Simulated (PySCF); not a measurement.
Gas-phase reaction: 4 SiI₂ + NO₂ ⇌ 2 SiI₄ + 2 O + Si₂N

Computed with PySCF (xtb for GFN2) and rigid-rotor harmonic-oscillator thermochemistry at 1 bar. † marks an energy on the PBE0/def2-TZVP geometry and frequencies; other levels use their own. Open shells (unrestricted): NO₂ (multiplicity 2), O (multiplicity 3, electronic degeneracy 9), Si₂N (multiplicity 2, electronic degeneracy 4); the rest are closed-shell singlets. GFN2 has no spin-polarisation term. Spin-orbit splitting is ignored; it lowers the true energy and changes the entropy of O, Si₂N. I: scalar-relativistic def2 core potential, no spin-orbit coupling. The harmonic model lacks anharmonicity and excited electronic states, which grow with temperature; levels with a mode under 35 cm⁻¹ are left out. Soft modes under 120 cm⁻¹ make the harmonic entropy rough for SiI₂, SiI₄.

ΔH° and ΔS° at 298 K: GFN2-xTB 1158 kJ, -101 J/K; PBE/def2-TZVP† 451 kJ, -114 J/K; PBE0/def2-QZVP† 297 kJ, -114 J/K; PBE0/def2-TZVP 298 kJ, -114 J/K; LDA/def2-TZVP† 550 kJ, -114 J/K.

**Question.** With the heat capacities included, give log10 K (1 bar) at 600, 800, 1400, 2000, 2500 K from GFN2-xTB, PBE/def2-TZVP†, PBE0/def2-QZVP†, PBE0/def2-TZVP, LDA/def2-TZVP†.

**Answer.** 
| T (K) | GFN2-xTB | PBE/def2-TZVP† | PBE0/def2-QZVP† | PBE0/def2-TZVP | LDA/def2-TZVP† |
|---|---|---|---|---|---|
| 600 | -105.7 | -44.8 | -31.4 | -31.5 | -53.5 |
| 800 | -80.2 | -34.7 | -24.6 | -24.7 | -41.2 |
| 1400 | -47.1 | -21.3 | -15.6 | -15.6 | -25.0 |
| 2000 | -33.6 | -15.8 | -11.7 | -11.8 | -18.4 |
| 2500 | -27.2 | -13.1 | -9.9 | -9.9 | -15.2 |
